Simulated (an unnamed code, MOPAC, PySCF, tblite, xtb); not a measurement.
Scan of H₂Na, doublet: collinear Na-H-H surface. Scanned: Na-H distance and H-H distance.

Levels of theory: GFN2-xTB, 300 K electronic temperature (tblite); UHF/def2-SVP (PySCF); FCI/aug-cc-pVTZ = unnamed code with full CI/aug-cc-pVTZ, frozen core; UHF/aug-cc-pVTZ (unnamed code); MP2/aug-cc-pVTZ = MP2 on UHF/aug-cc-pVTZ, frozen core (unnamed code); CCSD/aug-cc-pVTZ = CCSD on UHF/aug-cc-pVTZ, frozen core in the unnamed code; CCSD(T)/aug-cc-pVTZ = CCSD(T) on UHF/aug-cc-pVTZ, frozen core in the unnamed code; UKS-B3LYP/aug-cc-pVTZ = unrestricted B3LYP/aug-cc-pVTZ (unnamed code); UKS-BLYP/aug-cc-pVTZ = unrestricted BLYP/aug-cc-pVTZ in the unnamed code; UKS-PBE/aug-cc-pVTZ = unrestricted PBE/aug-cc-pVTZ in the unnamed code; AM1, unrestricted, heats of formation (MOPAC); PM7, unrestricted, heats of formation (MOPAC); GFN1-xTB (xtb); UKS-B3LYP/6-31G* = unrestricted B3LYP/6-31G*, spherical d in PySCF 2.14.0; UKS-B3LYP/LANL2DZ = unrestricted B3LYP/LANL2DZ, with its core potentials past Ne (PySCF); UKS-B3LYP/6-311+G** = unrestricted B3LYP/6-311+G**, spherical d (PySCF); UKS-M06-2X/6-31G* = unrestricted M06-2X/6-31G*, spherical d in PySCF.

Energies in kcal/mol at chosen points (x: Na-H distance (Å); y: H-H distance (Å)), relative to x = 5.48, y = 0.73:

```json
[
 {"method": "GFN2-xTB", "(2.06, 1.11)": "6.4", "(2.37, 0.73)": "4.4", "(3.44, 1.11)": "8.7", "(5.48, 2.15)": "63.4", "(5.48, 1.74)": "49.8", "(3.93, 1.50)": "29.2", "(2.37, 1.50)": "11.7"},
 {"method": "UHF", "(2.06, 1.11)": "38.0", "(2.37, 0.73)": "5.5", "(3.44, 1.11)": "31.8", "(5.48, 2.15)": "80.0", "(5.48, 1.74)": "75.3", "(3.93, 1.50)": "66.9", "(2.37, 1.50)": "61.9"},
 {"method": "FCI/aug-cc-pVTZ", "(2.06, 1.11)": "32.2", "(2.37, 0.73)": "4.1", "(3.44, 1.11)": "27.8", "(5.48, 2.15)": "99.2", "(5.48, 1.74)": "82.8", "(3.93, 1.50)": "65.4", "(2.37, 1.50)": "58.0"},
 {"method": "UHF/aug-cc-pVTZ", "(2.06, 1.11)": "39.3", "(2.37, 0.73)": "5.4", "(3.44, 1.11)": "33.2", "(5.48, 2.15)": "82.0", "(5.48, 1.74)": "77.2", "(3.93, 1.50)": "68.8", "(2.37, 1.50)": "63.5"},
 {"method": "MP2/aug-cc-pVTZ", "(2.06, 1.11)": "36.3", "(2.37, 0.73)": "4.5", "(3.44, 1.11)": "30.9", "(5.48, 2.15)": "101.0", "(5.48, 1.74)": "93.7", "(3.93, 1.50)": "80.4", "(2.37, 1.50)": "67.9"},
 {"method": "CCSD/aug-cc-pVTZ", "(2.06, 1.11)": "32.6", "(2.37, 0.73)": "4.2", "(3.44, 1.11)": "27.9", "(5.48, 2.15)": "99.2", "(5.48, 1.74)": "82.8", "(3.93, 1.50)": "65.6", "(2.37, 1.50)": "58.9"},
 {"method": "CCSD(T)/aug-cc-pVTZ", "(2.06, 1.11)": "32.3", "(2.37, 0.73)": "4.2", "(3.44, 1.11)": "27.8", "(5.48, 2.15)": "99.2", "(5.48, 1.74)": "82.8", "(3.93, 1.50)": "65.5", "(2.37, 1.50)": "58.3"},
 {"method": "UKS-B3LYP/aug-cc-pVTZ", "(2.06, 1.11)": "28.1", "(2.37, 0.73)": "3.0", "(3.44, 1.11)": "27.8", "(5.48, 2.15)": "102.2", "(5.48, 1.74)": "88.4", "(3.93, 1.50)": "67.6", "(2.37, 1.50)": "54.2"},
 {"method": "UKS-BLYP/aug-cc-pVTZ", "(2.06, 1.11)": "25.5", "(2.37, 0.73)": "2.9", "(3.44, 1.11)": "25.9", "(5.48, 2.15)": "98.0", "(5.48, 1.74)": "82.9", "(3.93, 1.50)": "62.6", "(2.37, 1.50)": "50.1"},
 {"method": "UKS-PBE/aug-cc-pVTZ", "(2.06, 1.11)": "24.8", "(2.37, 0.73)": "2.5", "(3.44, 1.11)": "25.0", "(5.48, 2.15)": "98.4", "(5.48, 1.74)": "83.6", "(3.93, 1.50)": "62.3", "(2.37, 1.50)": "49.8"},
 {"method": "AM1", "(2.06, 1.11)": "34.7", "(2.37, 0.73)": "-5.7", "(3.44, 1.11)": "40.8", "(5.48, 2.15)": "105.5", "(5.48, 1.74)": "98.9", "(3.93, 1.50)": "87.3", "(2.37, 1.50)": "71.5"},
 {"method": "PM7", "(2.06, 1.11)": "57.4", "(2.37, 0.73)": "6.8", "(3.44, 1.11)": "45.7", "(5.48, 2.15)": "136.3", "(5.48, 1.74)": "138.5", "(3.93, 1.50)": "109.6", "(2.37, 1.50)": "116.4"},
 {"method": "GFN1-xTB", "(2.06, 1.11)": "5.8", "(2.37, 0.73)": "-3.4", "(3.44, 1.11)": "14.6", "(5.48, 2.15)": "73.0", "(5.48, 1.74)": "58.4", "(3.93, 1.50)": "32.1", "(2.37, 1.50)": "1.5"},
 {"method": "UKS-B3LYP/6-31G*", "(2.06, 1.11)": "28.5", "(2.37, 0.73)": "3.1", "(3.44, 1.11)": "27.8", "(5.48, 2.15)": "102.4", "(5.48, 1.74)": "88.6", "(3.93, 1.50)": "67.9", "(2.37, 1.50)": "54.6"},
 {"method": "UKS-B3LYP/LANL2DZ", "(2.06, 1.11)": "29.1", "(2.37, 0.73)": "3.0", "(3.44, 1.11)": "27.8", "(5.48, 2.15)": "113.5", "(5.48, 1.74)": "90.0", "(3.93, 1.50)": "68.4", "(2.37, 1.50)": "54.8"},
 {"method": "UKS-B3LYP/6-311+G**", "(2.06, 1.11)": "28.4", "(2.37, 0.73)": "3.2", "(3.44, 1.11)": "27.7", "(5.48, 2.15)": "111.2", "(5.48, 1.74)": "89.1", "(3.93, 1.50)": "67.7", "(2.37, 1.50)": "54.4"},
 {"method": "UKS-M06-2X/6-31G*", "(2.06, 1.11)": "30.9", "(2.37, 0.73)": "2.7", "(3.44, 1.11)": "30.3", "(5.48, 2.15)": "104.4", "(5.48, 1.74)": "97.8", "(3.93, 1.50)": "73.3", "(2.37, 1.50)": "59.7"}
]
```
